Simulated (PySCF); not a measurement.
BeGe₂H₆.

```xyz
9

Be     0.0000     0.0000     0.0000
Ge     0.0000     0.0000    -2.2090
H      1.4334    -0.0373    -2.8166
H     -0.7490    -1.2227    -2.8166
H     -0.6844     1.2600    -2.8166
Ge     0.0000     0.0000     2.2090
H      1.4334     0.0373     2.8166
H     -0.7490     1.2227     2.8166
H     -0.6844    -1.2600     2.8166
```
Charge 0, spin multiplicity 1.

Geometry: PBE-D3(BJ)/def2-SVP. The structure was generated by enumeration; whether it is a known compound was not checked.

Calculation: PySCF with PBE0/pcSseg-1. Non-relativistic, no solvent.

Computed absolute GIAO shielding of each atom: isotropic value and principal components (ppm):
```tsv
atom	σ(iso)	σ11	σ22	σ33	span
Be1	56.5	5.9	5.9	157.6	151.8
Ge2	1762.8	1731.1	1778.6	1778.6	47.4
H3	28.1	22.7	22.9	38.7	16.1
H4	28.1	22.7	22.9	38.7	16.1
H5	28.1	22.7	22.9	38.7	16.1
Ge6	1762.8	1731.1	1778.6	1778.6	47.4
H7	28.1	22.7	22.9	38.7	16.1
H8	28.1	22.7	22.9	38.7	16.1
H9	28.1	22.7	22.9	38.7	16.1
```
